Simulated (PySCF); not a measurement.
Gas-phase reaction: 2 SnH2 + 4 FO ⇌ SnF2 + 2 HO2 + SnH2F2

Method: PySCF energies plus ideal-gas RRHO corrections (1 bar). † marks an energy on the PBE0/def2-TZVP geometry and frequencies; other levels use their own. MP2 and CCSD(T) freeze the core. Open shells (unrestricted): FO (multiplicity 2), HO2 (multiplicity 2); the rest are closed-shell singlets. Spin-orbit splitting is ignored; it lowers the true energy and changes the entropy of FO. B3LYP is the form with VWN-RPA correlation. Sn: scalar-relativistic def2 core potential, no spin-orbit coupling. SnH2, SnH2F2: computed as isolated molecules; such fragments, hydroxides, amides, oligomers or adducts are transient or little studied in the gas. MP2 isn't extrapolated to the basis-set limit. CCSD(T) isn't extrapolated to the basis-set limit.

| level | ΔH°(298 K), kJ |
|---|---|
| B3LYP/def2-TZVP† | -1815 |
| BLYP/def2-TZVP† | -1770 |
| CCSD(T)/def2-SVP† | -1773 |
| CCSD(T)/def2-TZVPP† | ___ |
| M06-2X/def2-TZVP† | ___ |
| MP2/def2-TZVPP† | ___ |
| PBE/def2-SVP | -1735 |

### Question
What belongs in the gaps?

### Answer

- CCSD(T)/def2-TZVPP†, ΔH°(298 K), kJ: -1857
- M06-2X/def2-TZVP†, ΔH°(298 K), kJ: -1950
- MP2/def2-TZVPP†, ΔH°(298 K), kJ: -1997
